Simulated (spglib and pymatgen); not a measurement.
Film: Rb2TlAgF6, Fm-3m (No. 225), a = b = c = 9.2208 Å, α = β = γ = 90.00°.

Substrate: TiO2, P4₂/mnm (No. 136), a = b = 4.5998 Å, c = 2.9592 Å, α = β = γ = 90.00°; face (110).

**Question.** Find a small coincidence cell for low-index faces of Rb2TlAgF6 on TiO2 (110), and its misfit.

**Answer.** Several could match; the one computed here: lattice matching after Zur and McGill, cells up to 250 Å², about 3 % in length and 1 % in angle, strain as put on the film; geometry alone, chemistry at the interface ignored.

```
film face  film meshes  substrate meshes  area (Å²)  side 1 (Å)  side 2 (Å)  angle (°)  strain 1 (%)  strain 2 (%)
---------  -----------  ----------------  ---------  ----------  ----------  ---------  ------------  ------------
(001)                4                 9      173.3        6.51       26.63       90.0          -0.2          +2.1
(110)             none                 –          –           –           –          –             –             –
(111)             none                 –          –           –           –          –             –             –
(211)                2                11      211.8        6.51       32.55       90.0          -0.2          +1.9
```

TiO2: Coordinates from mp-2657 of the Materials Project (computed, not measured).

Structure: Materials Project mp-1110598, relaxed with DFT. By spglib and pymatgen, symprec 0.01 Å.
